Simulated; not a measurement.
Bond length: PBE against B3LYP (VWN5) for 8 species with C–N bonds (Å; each level at its own relaxed geometries; where no basis is named, def2-TZVP; DFT functionals carry a dispersion term only where D3 is named).

| species | quantity | PBE | B3LYP (VWN5) | PBE − B3LYP (VWN5) |
|---|---|---|---|---|
| CH9NSi2 (SMILES [SiH3]CN[SiH3]), singlet | mean C–N bond | 1.465 | 1.465 | 0.000 |
| C2H8GaN (SMILES C[NH][GaH][CH3]), singlet | mean C–N bond | 1.453 | 1.453 | 0.000 |
| AlH3(NMe3), singlet | mean C–N bond | 1.481 | 1.480 | +0.001 |
| C2H6AlN, C=C[NH][AlH2] (Cs), singlet | mean C–N bond | 1.392 | 1.391 | +0.001 |
| C2H7NSi (SMILES [H]/N=C\[SiH2]C), singlet | mean C–N bond | 1.283 | 1.274 | +0.009 |
| CH4GaN (SMILES [H]/N=[CH]/[GaH2]), singlet | mean C–N bond | 1.284 | 1.275 | +0.009 |
| C2H6GaN (SMILES [H]/N=[CH]\[GaH][CH3]), singlet | mean C–N bond | 1.283 | 1.274 | +0.009 |
| C2H4AlN, bonds 2 Al–C, 1 Al–H, 1 Al–N, 1 C–C, 3 C–H, 1 C–N (Cs), singlet | mean C–N bond | 1.294 | 1.284 | +0.011 |

Over these rows PBE lies above B3LYP (VWN5) in 6 and below it in 0. Mean signed difference +0.005 Å (median +0.005), mean absolute 0.005 Å. Range: +0.000 (CH9NSi2 (SMILES [SiH3]CN[SiH3]), singlet) to +0.011 (C2H4AlN, bonds 2 Al–C, 1 Al–H, 1 Al–N, 1 C–C, 3 C–H, 1 C–N (Cs), singlet); nearest: CH9NSi2 (SMILES [SiH3]CN[SiH3]), singlet; C2H8GaN (SMILES C[NH][GaH][CH3]), singlet.

B3LYP (VWN5) is itself an approximate functional, so these are differences between two approximations. How the rows were picked: each rests on the lowest structure that B3LYP (VWN5) found for a species, here main-group singlets alone whose bonds of this kind lie within 0.06 Å of each other, and only if it has the bonds drawn (isomer and cluster sets apart). 9 such values of this class stand on points that pass the checks (modes over 15 cm⁻¹, clear bonding, no singlet with degenerate open orbitals and, where defined, T1 under 0.022 for singlets or 0.03 for open shells and <S²> within 0.1 of the pure value); species with a large T1 in CCSD(T) are not taken. For 8 of them PBE reaches like points (same bonds, angles within 12°, torsions within 30°, angle sums at three-coordinate atoms within 8°) that pass too; the other 1 are left out, so the spread may be understated. All of them are shown. Differences are taken before rounding.

CH4GaN (SMILES [H]/N=[CH]/[GaH2]), singlet, C2H6GaN (SMILES [H]/N=[CH]\[GaH][CH3]), singlet: The multiplicity was held at 1; other spin states were not compared, and one may lie lower.
